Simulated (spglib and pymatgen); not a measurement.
LaVGe₃: a form to analyse

A powder of LaVGe3 is hexagonal.

Simulated powder pattern, Cu Kα, λ = 1.54184 Å (kinematic, ideal powder, no thermal factors, no anomalous dispersion; the 18 strongest lines at most, above 1 %, up to 2θ = 90°):

```csv
2θ (°),I/Imax (%)
28.51,20
31.51,29
33.04,11
35.70,20
36.74,100
44.20,6.5
46.31,30
47.15,13
53.19,8.1
59.02,17
59.57,24
65.79,5.9
67.35,4.5
68.45,11
70.92,7.2
71.57,9.6
85.17,8.9
88.78,5.6
```

Task: Index the lines and give the lattice centring and cell parameters.

Result: Centring P, a = b = 6.2606 Å, c = 5.6779 Å, α = β = 90.00°, γ = 120.00°. Lines: 28.51° (1 1 -2 0), 31.51° (0002), 33.04° (2 0 -2 0), 35.70° (1 0 -1 2), 36.74° (2 0 -2 1), 44.20° (2 1 -3 0), 46.31° (2 0 -2 2), 47.15° (2 1 -3 1), 53.19° (3 0 -3 1), 59.02° (2 2 -4 0), 59.57° (2 0 -2 3), 65.79° (0004), 67.35° (2 1 -3 3), 68.45° (2 2 -4 2), 70.92° (3 1 -4 2), 71.57° (4 0 -4 1), 85.17° (3 2 -5 2), 88.78° (4 0 -4 3). The structure behind the pattern has space group P6₃/mmc (No. 194); the lines alone need not fix it.

Structure: Materials Project mp-1078802, relaxed with DFT. Worked out with spglib and pymatgen to 0.01 Å.
